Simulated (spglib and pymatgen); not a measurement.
# Ho$_{3}$CuSiSe$_{7}$ structure problem

```
CELL_PARAMETERS angstrom
     10.30603     0.00000     0.00000
     -5.15302     8.92528     0.00000
      0.00000     0.00000     6.03341
ATOMIC_POSITIONS crystal
  Ho 0.13407 0.35618 0.72972
  Ho 0.77789 0.13407 0.22972
  Ho 0.64382 0.77789 0.72972
  Ho 0.86593 0.64382 0.22972
  Ho 0.22211 0.86593 0.72972
  Ho 0.35618 0.22211 0.22972
  Si 0.33333 0.66667 0.31998
  Si 0.66667 0.33333 0.81998
  Cu 0.00000 0.00000 0.67788
  Cu 0.00000 0.00000 0.17788
  Se 0.52137 0.09930 0.97469
  Se 0.42207 0.52137 0.47469
  Se 0.90070 0.42207 0.97469
  Se 0.47863 0.90070 0.47469
  Se 0.57793 0.47863 0.97469
  Se 0.09930 0.57793 0.47469
  Se 0.73759 0.83854 0.19479
  Se 0.89905 0.73759 0.69479
  Se 0.16146 0.89905 0.19479
  Se 0.26241 0.16146 0.69479
  Se 0.10095 0.26241 0.19479
  Se 0.83854 0.10095 0.69479
  Se 0.33333 0.66667 0.94236
  Se 0.66667 0.33333 0.44236
```

**Question.** Write the same structure as an XYZ file.

**Answer.** 
```xyz
24
Lattice="10.3060 0.0000 0.0000 -5.1530 8.9253 0.0000 0.0000 0.0000 6.0334" Properties=species:S:1:pos:R:3 pbc="T T T"
Ho    -0.4537     3.1790     4.4027
Ho     7.3261     1.1966     1.3860
Ho     2.6268     6.9429     4.4027
Ho     5.6067     5.7463     1.3860
Ho    -2.1731     7.7287     4.4027
Ho     2.5263     1.9824     1.3860
Si     0.0000     5.9502     1.9306
Si     5.1530     2.9751     4.9473
Cu     0.0000     0.0000     4.0899
Cu     0.0000     0.0000     1.0732
Se     4.8616     0.8863     5.8807
Se     1.6632     4.6534     2.8640
Se     7.1077     3.7671     5.8807
Se     0.2915     8.0390     2.8640
Se     3.4898     4.2719     5.8807
Se    -1.9547     5.1582     2.8640
Se     3.2806     7.4842     1.1752
Se     5.4648     6.5832     4.1920
Se    -2.9688     8.0243     1.1752
Se     1.8724     1.4411     4.1920
Se    -0.3118     2.3421     1.1752
Se     8.1218     0.9010     4.1920
Se     0.0000     5.9502     5.6856
Se     5.1530     2.9751     2.6689
```

Structure: Materials Project mp-571468, relaxed with DFT. Worked out with spglib and pymatgen to 0.01 Å.
